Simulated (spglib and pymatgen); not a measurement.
```cif
data_As8Ba4O24
_chemical_formula_sum 'Ba4 As8 O24'
_space_group_name_H-M_alt 'C2/c'
_space_group_IT_number 15
_space_group_name_Hall '-C 2yc'
_cell_length_a 7.38358
_cell_length_b 17.85108
_cell_length_c 5.00026
_cell_angle_alpha 90.000
_cell_angle_beta 128.557
_cell_angle_gamma 90.000
loop_
_atom_site_label
_atom_site_type_symbol
_atom_site_symmetry_multiplicity
_atom_site_Wyckoff_symbol
_atom_site_fract_x
_atom_site_fract_y
_atom_site_fract_z
_atom_site_occupancy
Ba1 Ba 4 e 0.00000 0.14305 0.75000 1
As1 As 4 e 0.00000 0.46546 0.25000 1
As2 As 4 e 0.00000 0.31160 0.25000 1
O1 O 8 f 0.17764 0.46967 0.10708 1
O2 O 8 f 0.18265 0.61562 0.03769 1
O3 O 8 f 0.14647 0.26723 0.14791 1
```

Task: Do the factor-group analysis of the Γ-point phonons.

Result: Point group 2/m, 18 atoms in the primitive cell, 54 modes. Γ = 12Ag + 15Bg + 12Au + 15Bu. Acoustic: Au + 2Bu. IR active: 11Au + 13Bu. Raman active: 12Ag + 15Bg. Silent: none. (Labels as in phonopy's character tables, standard setting.)

Task: Which tensor components does the point group allow?

Result: 
* **Point group**: 2/m
* **Centre of inversion**: yes
* **Chiral (Sohncke) group**: no
* **Spontaneous polarisation**: forbidden
* **Dielectric tensor**: 4 independent; non-zero ε11, ε22, ε33, ε13
* **Piezoelectric tensor**: all zero
* **Elastic tensor**: 13 independent; non-zero C11, C12, C13, C15, C22, C23, C25, C33, C35, C44, C46, C55, C66

(Cartesian frame: b along y, a along x; Voigt indices.)

Coordinates from mp-1105233 of the Materials Project (computed, not measured). By spglib and pymatgen, symprec 0.01 Å.
